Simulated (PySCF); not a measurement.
Gas-phase reaction: 3 Si + 5 HF = 2 SiHF₂ + SiH₃F

Method: PySCF energies (xtb for GFN2) plus ideal-gas RRHO corrections (1 bar). † marks an energy on the PBE0/def2-TZVP geometry and frequencies; other levels use their own. MP2 freezes the core. Open shells (unrestricted): Si (multiplicity 3), SiHF₂ (multiplicity 2); the rest are closed-shell singlets. GFN2 has no spin-polarisation term. Spin-orbit splitting is ignored; it lowers the true energy and changes the entropy of Si. B3LYP is the form with VWN-RPA correlation. SiHF₂: computed as isolated molecules; such fragments, hydroxides, amides, oligomers or adducts are transient or little studied in the gas. MP2 isn't extrapolated to the basis-set limit.

| level | ΔH°(298 K), kJ |
|---|---|
| B3LYP/def2-TZVP† | -1556 |
| BLYP/def2-TZVP† | … |
| GFN2-xTB | -1991 |
| MP2/def2-TZVPP† | … |
| PBE/def2-TZVP† | -1544 |
| PBE0/def2-QZVP† | -1526 |
| PBE0/def2-SVP† | -1510 |
| PBE0/def2-TZVP | … |
| ωB97X-V/def2-TZVP† | … |

**Question.** Complete the blanks.

**Answer.** 
- BLYP/def2-TZVP†, ΔH°(298 K), kJ: -1529
- MP2/def2-TZVPP†, ΔH°(298 K), kJ: -1527
- PBE0/def2-TZVP, ΔH°(298 K), kJ: -1549
- ωB97X-V/def2-TZVP†, ΔH°(298 K), kJ: -1625
